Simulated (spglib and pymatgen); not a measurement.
**Na$_{2}$CuH$_{4}$(SO$_{5}$)$_{2}$: one structure**

```cif
data_H8Cu2Na4O20S4
_chemical_formula_sum 'Na4 Cu2 H8 S4 O20'
_space_group_name_H-M_alt 'P21/c'
_space_group_IT_number 14
_space_group_name_Hall '-P 2ybc'
_cell_length_a 5.88074
_cell_length_b 12.83262
_cell_length_c 5.64092
_cell_angle_alpha 90.000
_cell_angle_beta 109.721
_cell_angle_gamma 90.000
loop_
_space_group_symop_operation_xyz
  'x, y, z'
  '-x, -y, -z'
  '-x, y+1/2, -z+1/2'
  'x, -y+1/2, z+1/2'
loop_
_atom_site_label
_atom_site_type_symbol
_atom_site_symmetry_multiplicity
_atom_site_Wyckoff_symbol
_atom_site_fract_x
_atom_site_fract_y
_atom_site_fract_z
_atom_site_occupancy
Na1 Na 4 e 0.43080 0.37650 0.28830 1
Cu1 Cu 2 a 0.00000 0.00000 0.00000 1
H1 H 4 e 0.07150 0.19900 0.01550 1
H2 H 4 e 0.29760 0.14460 0.21630 1
S1 S 4 e 0.23960 0.61930 0.04500 1
O1 O 4 e 0.00870 0.82440 0.48560 1
O2 O 4 e 0.70670 0.05830 0.21860 1
O3 O 4 e 0.76800 0.45530 0.16770 1
O4 O 4 e 0.55430 0.19150 0.43410 1
O5 O 4 e 0.17180 0.13400 0.04690 1
```

Which lines does a powder of this crystal give with Cu Kα radiation (λ = 1.54184 Å)?

Simulated powder pattern, Cu Kα, λ = 1.54184 Å (kinematic, ideal powder, no thermal factors, no anomalous dispersion; the 30 strongest lines at most, above 1 %, up to 2θ = 90°):

```json
[
 {"2θ (°)": "13.80", "I/Imax (%)": "86", "hkl": "(020)"},
 {"2θ (°)": "16.01", "I/Imax (%)": "22", "hkl": "(100)"},
 {"2θ (°)": "17.45", "I/Imax (%)": "30", "hkl": "(110)"},
 {"2θ (°)": "20.09", "I/Imax (%)": "18", "hkl": "(-1 1 1)"},
 {"2θ (°)": "21.20", "I/Imax (%)": "46", "hkl": "(120)"},
 {"2θ (°)": "23.44", "I/Imax (%)": "70", "hkl": "(-1 2 1)"},
 {"2θ (°)": "26.33", "I/Imax (%)": "33", "hkl": "(130)"},
 {"2θ (°)": "26.76", "I/Imax (%)": "100", "hkl": "(031)"},
 {"2θ (°)": "27.81", "I/Imax (%)": "56", "hkl": "(111)+(040)"},
 {"2θ (°)": "28.19", "I/Imax (%)": "48", "hkl": "(-1 3 1)"},
 {"2θ (°)": "30.36", "I/Imax (%)": "92", "hkl": "(121)"},
 {"2θ (°)": "31.78", "I/Imax (%)": "91", "hkl": "(-2 1 1)"},
 {"2θ (°)": "32.09", "I/Imax (%)": "49", "hkl": "(-1 0 2)"},
 {"2θ (°)": "32.25", "I/Imax (%)": "27", "hkl": "(140)"},
 {"2θ (°)": "32.86", "I/Imax (%)": "20", "hkl": "(-1 1 2)"},
 {"2θ (°)": "33.76", "I/Imax (%)": "23", "hkl": "(002)"},
 {"2θ (°)": "34.06", "I/Imax (%)": "20", "hkl": "(-2 2 1)"},
 {"2θ (°)": "37.60", "I/Imax (%)": "14", "hkl": "(-2 3 1)"},
 {"2θ (°)": "40.01", "I/Imax (%)": "27", "hkl": "(-1 5 1)"},
 {"2θ (°)": "42.44", "I/Imax (%)": "16", "hkl": "(102)"},
 {"2θ (°)": "43.17", "I/Imax (%)": "16", "hkl": "(240)"},
 {"2θ (°)": "44.83", "I/Imax (%)": "16", "hkl": "(122)"},
 {"2θ (°)": "46.91", "I/Imax (%)": "19", "hkl": "(231)"},
 {"2θ (°)": "47.94", "I/Imax (%)": "19", "hkl": "(-2 4 2)"},
 {"2θ (°)": "50.81", "I/Imax (%)": "18", "hkl": "(161)"},
 {"2θ (°)": "51.27", "I/Imax (%)": "17", "hkl": "(-3 3 1)"},
 {"2θ (°)": "54.20", "I/Imax (%)": "15", "hkl": "(260)"},
 {"2θ (°)": "56.25", "I/Imax (%)": "16", "hkl": "(033)"},
 {"2θ (°)": "57.96", "I/Imax (%)": "15", "hkl": "(-3 4 2)"},
 {"2θ (°)": "63.15", "I/Imax (%)": "19", "hkl": "(242)"}
]
```

The structure is the DFT-relaxed one (GGA, GGA+U or r2SCAN) of Materials Project entry mp-721317. By spglib and pymatgen, symprec 0.01 Å.
